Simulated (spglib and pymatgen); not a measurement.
Sr(CdAs)2: one structure

The cell below is in an arbitrary setting: basis, origin, orientation and order of atoms are not standard.

```xyz
10
Lattice="7.6715 2.2801 3.4122 4.7385 5.2232 5.0950 -3.2256 -7.8111 2.0678" Properties=species:S:1:pos:R:3 pbc="T T T"
As    10.6892     5.8048     8.1541
As     5.2406     0.7592     7.4819
As     3.7213    -2.8125     5.1094
As     1.4984    -0.0470     2.3695
Cd     7.3163     2.6814     7.7380
Cd     1.8677    -2.3642     7.0658
Cd     7.0942     0.3109     5.5256
Cd     1.6456    -4.7347     4.8534
Sr     3.3695     0.3561     4.9257
Sr     5.5925    -2.4094     7.6657
```

Determine the space group and list the independent atoms.

Trigonal, point group -3m, Pearson symbol hP5; the primitive cell holds 5 atoms. Sites, in one of the equivalent choices of origin:

Space group P-3m1 (No. 164); a = b = 4.4830 Å, c = 7.4563 Å, α = β = 90.00°, γ = 120.00°

```csv
atom,site,symmetry,x,y,z
Sr,1a,-3m.,0.0000,0.0000,0.0000
Cd,2d,3m.,0.6667,0.3333,0.3682
As,2d,3m.,0.3333,0.6667,0.2509
```

Structure: Materials Project mp-7771, relaxed with DFT. (spglib and pymatgen; tolerance 0.01 Å.)
